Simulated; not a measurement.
## Variants of one calculation on SiW (P1, 2 atoms in the cell)

```yaml
crystal:
  lattice:
    - [3.09211, 0.00000, 0.00000]
    - [0.00000, 3.09211, 0.00000]
    - [0.00000, 0.00000, 3.09211]
  atoms:
    - { symbol: W, position: [0.00134, 0.99825, 0.98942] }
    - { symbol: Si, position: [0.49867, 0.50175, 0.51058] }
```

Base run A: PBE, self-consistent single point.

Its settings: basis.ecutwfc = 30.9 Ry; kpoints.mp_grid.grid = 6 6 6; hamiltonian.xc = pbe; hamiltonian.pseudopotentials = {kind: paw} (the program's default PAW files); scf.occupations.method = fermi_dirac; scf.occupations.width = 0.0073 Ry.

The starting cell was generated: these elements placed on a structure prototype, without a prior relaxation; it need not be a known phase or ordering of this composition. Its atoms were displaced at random. Spin polarisation is off. In the base run, with a pressure of about -6 GPa the cell is away from its equilibrium volume at this level. The program's pressure includes its estimate of the finite-basis (Pulay) stress. Without a gap this mesh is coarse (it stands for a supercell whose shortest vector is 19 Å).

ΔF is the free energy per atom less that of run A. 

Run A gave: pressure (GPa) -5.51; largest force (eV/Å) 0.361; k-points 112.

Runs:
- B: scf.occupations.width: 0.0073 Ry → 0.022 Ry
- C: crystal.symmetry.detect: default → false
- D: scf.occupations.width: 0.0073 Ry → 0.0367 Ry
- E: kpoints.mp_grid.grid: 6 6 6 → 5 5 5
- F: scf.mixing.algorithm: default (the program chose MSR1) → anderson; scf.mixing.beta: default → 0.2
- G: scf.mixing.preconditioner: default (the program chose none) → none
- H: scf.mixing.algorithm: default (the program chose MSR1) → anderson; scf.mixing.ndim: default → 20

Task: What does run D change against A?

Result: The free energy drops by 350 meV/atom, the pressure goes from -5.51 to -3.29 GPa and the largest force hardly changes (0.361 to 0.362 eV/Å).

```
run  ΔF (meV/atom)  pressure (GPa)  largest force (eV/Å)  k-points
---  -------------  --------------  --------------------  --------
A             0.00           -5.51                 0.361       112
B           -137.0           -4.95                 0.362       112
C             0.00           -5.51                 0.361       112
D           -349.6           -3.29                 0.362       112
E            -50.8           -7.86                 0.375        63
F             0.00           -5.51                 0.361       112
G             0.00           -5.51                 0.361       112
H             0.00           -5.51                 0.361       112
```

Keys are those of the program.
